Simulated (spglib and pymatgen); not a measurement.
## Sn4Pd in Ccce

```cif
data_Pd4Sn16
_chemical_formula_sum 'Sn16 Pd4'
_space_group_name_H-M_alt 'Ccce :1'
_space_group_IT_number 68
_space_group_name_Hall 'C 2 2 -1ac'
_cell_length_a 6.46469
_cell_length_b 11.60931
_cell_length_c 6.44536
_cell_angle_alpha 90.000
_cell_angle_beta 90.000
_cell_angle_gamma 90.000
loop_
_space_group_symop_operation_xyz
  'x, y, z'
  '-x, -y, z'
  'x, -y, -z'
  '-x, y, -z'
  '-x+1/2, -y, -z+1/2'
  'x+1/2, y, -z+1/2'
  '-x+1/2, y, z+1/2'
  'x+1/2, -y, z+1/2'
  'x+1/2, y+1/2, z'
  '-x+1/2, -y+1/2, z'
  'x+1/2, -y+1/2, -z'
  '-x+1/2, y+1/2, -z'
  '-x, -y+1/2, -z+1/2'
  'x, y+1/2, -z+1/2'
  '-x, y+1/2, z+1/2'
  'x, -y+1/2, z+1/2'
loop_
_atom_site_label
_atom_site_type_symbol
_atom_site_symmetry_multiplicity
_atom_site_Wyckoff_symbol
_atom_site_fract_x
_atom_site_fract_y
_atom_site_fract_z
_atom_site_occupancy
Sn1 Sn 16 i 0.32912 0.12620 0.33032 1
Pd1 Pd 4 b 0.50000 0.50000 0.50000 1
```

Q: How many optical modes are there at Γ, of which symmetry, and which show in IR and Raman spectra?

A: Point group mmm, 10 atoms in the primitive cell, 30 modes. Γ = 3Ag + 4B1g + 4B2g + 4B3g + 3Au + 4B1u + 4B2u + 4B3u. Acoustic: B1u + B2u + B3u. IR active: 3B1u + 3B2u + 3B3u. Raman active: 3Ag + 4B1g + 4B2g + 4B3g. Silent: 3Au. (Labels as in phonopy's character tables, standard setting.)

Coordinates from mp-2128 of the Materials Project (computed, not measured). Analysis: spglib and pymatgen, 0.01 Å.
